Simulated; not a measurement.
System: Nickel, space group Fm-3m.

The structure is cubic, space group Fm-3m (No. 225). The conventional cell has a = 3.524 Å, b = 3.524 Å, c = 3.524 Å, α = 90.00°, β = 90.00°, γ = 90.00°. Ni has 12 Ni at 2.49 Å nearest.

```yaml
crystal:
  lattice:
    - [0.00000, 1.76194, 1.76194]
    - [1.76194, 0.00000, 1.76194]
    - [1.76194, 1.76194, 0.00000]
  atoms:
    - { symbol: Ni, position: [0.00000, 0.00000, 0.00000] }
```

Computed with an electronic-structure code: PBEsol; plane-wave spin-polarised DFT, collinear, default PAW files, exchange couplings from one run's states. Settings: cutoff 420 eV, 16×16×16 k-mesh, Fermi-Dirac occupations, smearing width 0.1 eV, search for lower states off, 16×16×16 mesh for the sums, bands up to c13, PAW set soft 2, starting moments 0.6 μB. The run is spin-polarised. Functional: PBEsol. Couplings at constrained moments. The cell is a database entry; whether it is the phase that this substance takes at low temperature was not checked, so the results belong to this structure alone. The program's own search for lower states was off in the run that this rests on.

**Question.** What does the calculation give for the J_ij?

The strongest coupling is positive, which favours parallel moments, and the two atoms that it joins are parallel in this run. The largest J_ij, 5.35 meV, joins Ni and Ni at 2.49 Å; values above a tenth of it reach out to 3.52 Å.

Table of the J_ij, nearest shells first. Convention: E = -sum over ordered pairs i != j of J_ij e_i.e_j, unit vectors, each pair twice; J > 0 favours parallel moments.

| from | to | distance (Å) | count | J_ij (meV) |
| --- | --- | --- | --- | --- |
| Ni1 | Ni | 2.49 | 12 | 5.35 |
| Ni1 | Ni | 3.52 | 6 | -1.06 |
| Ni1 | Ni | 4.32 | 24 | 0.459 |
| Ni1 | Ni | 4.98 | 12 | -0.0584 |
| Ni1 | Ni | 5.57 | 24 | -0.0183 |
| Ni1 | Ni | 6.10 | 8 | -0.259 |
| Ni1 | Ni | 6.59 | 48 | 0.151 |
| Ni1 | Ni | 7.05 | 6 | -0.0213 |
| Ni1 | Ni | 7.48 | 12 | -0.368 |
| Ni1 | Ni | 7.48 | 24 | -0.0155 |
| Ni1 | Ni | 7.88 | 24 | 0.0488 |
| Ni1 | Ni | 8.26 | 24 | -0.00725 |
| Ni1 | Ni | 8.63 | 24 | 0.0331 |
| Ni1 | Ni | 8.98 | 72 | 0.00108 |
| Ni1 | Ni | 9.65 | 48 | -0.0146 |
| Ni1 | Ni | 9.97 | 12 | 0.00636 |

Measured cost of this study's runs, whether or not they are used above (Ni), all on 4 threads of Arm Neoverse V2, shared host:

| run | level | atoms | k-mesh | cutoff | runs | wall time |
| --- | --- | --- | --- | --- | --- | --- |
| SCF | PBEsol, spin-polarised | 1 | 16×16×16 | 420 eV | 1 | 1.6 s |
| SCF | PBEsol, spin-polarised | 2 | 16×8×16 | 420 eV | 1 | 3 s |
| SCF | PBEsol, spin-polarised | 2 | 16×16×8 | 420 eV | 1 | 3.5 s |
| SCF, exchange couplings and bands, from a saved state | PBEsol, spin-polarised | 1 | 16×16×16 | 420 eV | 8 | 1.9 s to 5.8 min each |
| SCF, exchange couplings and bands, from a saved state | LDA, spin-polarised | 1 | 16×16×16 | 420 eV | 1 | 55 s |
| SCF, exchange couplings and bands, from a saved state (altered settings) | PBEsol, spin-polarised | 1 | 16×16×16 | 420 eV | 2 | 1.2 to 2.5 s each |
| SCF (altered settings) | PBEsol, spin-polarised | 1 | 16×16×16 | 420 eV | 1 | 0.46 s |
| SCF, exchange couplings and bands, from a saved state | PBE, spin-polarised | 1 | 16×16×16 | 420 eV | 1 | 58 s |
| SCF and magnetic anisotropy, from a saved state | PBEsol, spin-polarised | 1 | 16×16×16 | 420 eV | 1 | 11 s |
| SCF, exchange couplings and bands, from a saved state | r2SCAN, spin-polarised | 1 | 16×16×16 | 500 eV | 1 | 9.2 s |
| SCF, exchange couplings and bands, from a saved state (altered settings) | PBEsol, spin-polarised | 1 | 16×16×16 | 200 eV | 1 | 3 s |

Each time is that of one step. Some steps read the files of earlier runs, which need not all be listed here.

[Logs and program files are shortened in this print: banners, set-up blocks, solver, clock and traceback lines can be left out without a mark of their own.]

[Logs are printed without paths, hosts, clocks, repeated set-up lines and the standing remarks that a program may print on its own settings, such as how far it seeks lower states.]

[Hosts, paths, dates, database ids (printed as entryN), source tags and the programs' standing remarks are cut or masked in the printed files.]

[Where a cell is said to come from a database of computed structures, the database is the Materials Project.]
